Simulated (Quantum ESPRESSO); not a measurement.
Field gradients of Rb2TlSbCl6 from PBE PAW (JTH datasets; density from pw.x of a modified build of Quantum ESPRESSO, gradients reconstructed from it by a script), 25 Ha, k-mesh 4×4×4 through Γ:

```xyz
10
Lattice="0.0000 5.6950 5.6950 5.6950 0.0000 5.6950 5.6950 5.6950 0.0000" Properties=species:S:1:pos:R:3 pbc="T T T"
Rb     8.5426     8.5426     8.5426
Rb     2.8475     2.8475     2.8475
Tl     5.6950     5.6950     5.6950
Sb     0.0000     0.0000     0.0000
Cl     2.6602     5.6950     5.6950
Cl     8.7299     5.6950     5.6950
Cl     5.6950     2.6602     5.6950
Cl     5.6950     8.7299     5.6950
Cl     5.6950     5.6950     2.6602
Cl     5.6950     5.6950     8.7299
```
Geometry: a computed entry of the Materials Project; it was not checked against measured cells. It is Rb2TlSbCl6 in Fm-3m; whether this form has been observed was not checked. Stability against distortions was not tested.

Vzz is the sum of three terms, each taken along its main axis: the smooth valence density, the ions (nucleus and frozen core) with the augmentation charges of all other spheres, and the all-electron minus smooth density in the atom's own sphere. The split hangs on the datasets.  Cores are frozen. Against all-electron runs on small test molecules, this scheme's |Vzz| missed by −3 to −9 % on Cl.

| site | smooth valence density | ions and other spheres | own sphere | Vzz (a.u.) |
|---|---|---|---|---|
| Cl (atoms 5, 6, 7, 8, 9, 10) | -0.046 | 0.139 | (withheld) | (withheld) |

**Question.** What belongs in the gaps?

**Answer.** 
- Cl (atoms 5, 6, 7, 8, 9, 10), own sphere: 1.062
- Cl (atoms 5, 6, 7, 8, 9, 10), Vzz (a.u.): 1.155
